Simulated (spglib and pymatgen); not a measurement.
Space group P6₃/mmc (No. 194); a = 3.462 Å, b = 3.462 Å, c = 11.825 Å, α = 90.00°, β = 90.00°, γ = 120.00°

```json
[
 {"atom": "Mn", "site": "2d", "symmetry": "-6m2", "x": "0.6667", "y": "0.3333", "z": "0.2500"},
 {"atom": "In", "site": "2a", "symmetry": "-3m.", "x": "0.0000", "y": "0.0000", "z": "0.0000"},
 {"atom": "O", "site": "4f", "symmetry": "3m.", "x": "0.6667", "y": "0.3333", "z": "0.0845"},
 {"atom": "O", "site": "2b", "symmetry": "-6m2", "x": "0.0000", "y": "0.0000", "z": "0.2500"}
]
```

All In atoms are moved by 0.15 Å along [001], the rest is kept.

Question: What space group results, and how do the sites split?

Answer: Hexagonal, point group 6mm (order 12, from 24), Pearson symbol hP10. Sites in one of the equivalent settings:

Space group P6₃mc (No. 186); a = b = 3.462 Å, c = 11.825 Å, α = β = 90.00°, γ = 120.00°

```
atom  site  symmetry       x       y       z
----  ----  --------  ------  ------  ------
Mn      2b       3m.  0.6667  0.3333  0.2500
In      2a       3m.  0.0000  0.0000  0.0127
O       2b       3m.  0.6667  0.3333  0.4155
O       2b       3m.  0.6667  0.3333  0.0845
O       2a       3m.  0.0000  0.0000  0.2500
```

The structure is the DFT-relaxed one (GGA, GGA+U or r2SCAN) of Materials Project entry mp-550807. Analysis: spglib and pymatgen, 0.01 Å.
